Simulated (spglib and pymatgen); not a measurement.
Space group Pnma (No. 62); a = 18.491 Å, b = 3.729 Å, c = 6.659 Å, α = β = γ = 90.00°

| atom | site | symmetry | x | y | z |
|---|---|---|---|---|---|
| Lu | 4c | .m. | 0.1437 | 0.7500 | 0.3774 |
| Si | 4c | .m. | 0.2617 | 0.2500 | 0.3779 |
| Si | 4c | .m. | 0.0757 | 0.2500 | 0.6512 |
| Si | 4c | .m. | 0.0853 | 0.2500 | 0.0896 |
| Ni | 4c | .m. | 0.1999 | 0.2500 | 0.6824 |
| Ni | 4c | .m. | 0.0053 | 0.2500 | 0.3691 |
| Ni | 4c | .m. | 0.0135 | 0.7500 | 0.1188 |
| Ni | 4c | .m. | 0.2060 | 0.2500 | 0.0703 |
| Ni | 4c | .m. | 0.3857 | 0.2500 | 0.3578 |

Q: Expand the sites to the full conventional cell.

A: 36 atoms, in fractional coordinates:

```csv
atom,x,y,z
Lu,0.1437,0.7500,0.3774
Lu,0.3563,0.2500,0.8774
Lu,0.6437,0.7500,0.1226
Lu,0.8563,0.2500,0.6226
Si,0.2383,0.7500,0.8779
Si,0.2617,0.2500,0.3779
Si,0.7383,0.7500,0.6221
Si,0.7617,0.2500,0.1221
Si,0.0757,0.2500,0.6512
Si,0.4243,0.7500,0.1512
Si,0.5757,0.2500,0.8488
Si,0.9243,0.7500,0.3488
Si,0.0853,0.2500,0.0896
Si,0.4147,0.7500,0.5896
Si,0.5853,0.2500,0.4104
Si,0.9147,0.7500,0.9104
Ni,0.1999,0.2500,0.6824
Ni,0.3001,0.7500,0.1824
Ni,0.6999,0.2500,0.8176
Ni,0.8001,0.7500,0.3176
Ni,0.0053,0.2500,0.3691
Ni,0.4947,0.7500,0.8691
Ni,0.5053,0.2500,0.1309
Ni,0.9947,0.7500,0.6309
Ni,0.0135,0.7500,0.1188
Ni,0.4865,0.2500,0.6188
Ni,0.5135,0.7500,0.3812
Ni,0.9865,0.2500,0.8812
Ni,0.2060,0.2500,0.0703
Ni,0.2940,0.7500,0.5703
Ni,0.7060,0.2500,0.4297
Ni,0.7940,0.7500,0.9297
Ni,0.1143,0.7500,0.8578
Ni,0.3857,0.2500,0.3578
Ni,0.6143,0.7500,0.6422
Ni,0.8857,0.2500,0.1422
```

The structure is the DFT-relaxed one (GGA, GGA+U or r2SCAN) of Materials Project entry mp-1210991. By spglib and pymatgen, symprec 0.01 Å.
